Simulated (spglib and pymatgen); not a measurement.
Space group P6₃ (No. 173); a = 10.2254 Å, b = 10.2254 Å, c = 6.5193 Å, α = 90.00°, β = 90.00°, γ = 120.00°

```
atom  site  symmetry       x       y       z
----  ----  --------  ------  ------  ------
Dy      6c         1  0.3575  0.1544  0.3932
Cu      2a       3..  0.0000  0.0000  0.4993
Sn      2b       3..  0.3333  0.6667  0.3218
Se      6c         1  0.1464  0.2652  0.4686
Se      6c         1  0.0780  0.5201  0.1386
Se      2b       3..  0.6667  0.3333  0.2142
```

In the conventional cell, repeated periodically, the Cu atom at (0.0000, 0.0000, 0.4993) of the first cell is replaced by Sc; no atom relaxes.

Question: What space group results, and how do the sites split?

Answer: Trigonal, point group 3 (order 3, from 6), Pearson symbol hP24. Sites in one of the equivalent settings:

Space group P3 (No. 143); a = b = 10.225 Å, c = 6.519 Å, α = β = 90.00°, γ = 120.00°

```csv
atom,site,symmetry,x,y,z
Dy,3d,1,0.2031,0.3575,0.8932
Dy,3d,1,0.3575,0.1544,0.3932
Sc,1a,3..,0.0000,0.0000,0.4993
Cu,1a,3..,0.0000,0.0000,0.9993
Sn,1c,3..,0.6667,0.3333,0.8218
Sn,1b,3..,0.3333,0.6667,0.3218
Se,3d,1,0.1464,0.2652,0.4686
Se,3d,1,0.2652,0.1188,0.9686
Se,3d,1,0.0780,0.5201,0.1386
Se,3d,1,0.5579,0.0780,0.6386
Se,1c,3..,0.6667,0.3333,0.2142
Se,1b,3..,0.3333,0.6667,0.7142
```

Coordinates from mp-510539 of the Materials Project (computed, not measured). Worked out with spglib and pymatgen to 0.01 Å.
